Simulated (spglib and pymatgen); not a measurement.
Space group R-3, hexagonal axes (No. 148); a = 4.856 Å, b = 4.856 Å, c = 15.821 Å, α = 90.00°, β = 90.00°, γ = 120.00°

```csv
atom,site,symmetry,x,y,z
Lu,3b,-3.,0.0000,0.0000,0.5000
Sc,3a,-3.,0.0000,0.0000,0.0000
B,6c,3.,0.0000,0.0000,0.2533
O,18f,1,0.2912,0.0114,0.2520
```

All O atoms are moved by 0.15 Å along [111], the rest is kept.

Q: Give the symmetry of the changed crystal and its independent sites.

A: Triclinic, point group 1 (order 1, from 6), Pearson symbol aP10. Geometry alone; nothing is said of energy. Sites in one of the equivalent settings:

Space group P1 (No. 1); a = b = 4.856 Å, c = 5.973 Å, α = β = 66.01°, γ = 60.00°

```tsv
atom	site	symmetry	x	y	z
Lu	1a	1	0.5000	0.5000	0.5000
Sc	1a	1	0.0000	0.0000	0.0000
B	1a	1	0.2533	0.2533	0.2401
B	1a	1	0.7467	0.7467	0.7599
O	1a	1	0.5613	0.2406	0.2168
O	1a	1	0.4749	0.7594	0.7288
O	1a	1	0.9904	0.5432	0.2168
O	1a	1	0.0459	0.4568	0.7288
O	1a	1	0.2587	0.9723	0.2168
O	1a	1	0.7776	0.0277	0.7288
```

Structure: Materials Project mp-1222283, relaxed with DFT. By spglib and pymatgen, symprec 0.01 Å.
